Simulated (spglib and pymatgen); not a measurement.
```cif
data_Ce8Hf4Se20
_chemical_formula_sum 'Ce8 Hf4 Se20'
_space_group_name_H-M_alt 'Pnma'
_space_group_IT_number 62
_space_group_name_Hall '-P 2ac 2n'
_cell_length_a 12.06847
_cell_length_b 8.41844
_cell_length_c 7.73397
_cell_angle_alpha 90.000
_cell_angle_beta 90.000
_cell_angle_gamma 90.000
loop_
_atom_site_label
_atom_site_type_symbol
_atom_site_symmetry_multiplicity
_atom_site_Wyckoff_symbol
_atom_site_fract_x
_atom_site_fract_y
_atom_site_fract_z
_atom_site_occupancy
Ce1 Ce 8 d 0.17445 0.00069 0.04538 1
Hf1 Hf 4 c 0.49219 0.25000 0.07393 1
Se1 Se 4 c 0.20639 0.25000 0.33140 1
Se2 Se 4 c 0.49420 0.25000 0.44346 1
Se3 Se 4 c 0.18653 0.75000 0.35262 1
Se4 Se 8 d 0.07891 0.03598 0.67163 1
```

### Question
Decompose the zone-centre vibrations into irreducible representations and say which are IR or Raman active.

### Answer
Point group mmm, 32 atoms in the primitive cell, 96 modes. Γ = 14Ag + 10B1g + 14B2g + 10B3g + 10Au + 14B1u + 10B2u + 14B3u. Acoustic: B1u + B2u + B3u. IR active: 13B1u + 9B2u + 13B3u. Raman active: 14Ag + 10B1g + 14B2g + 10B3g. Silent: 10Au. (Labels as in phonopy's character tables, standard setting.)

Coordinates from mp-1006367 of the Materials Project (computed, not measured). By spglib and pymatgen, symprec 0.01 Å.
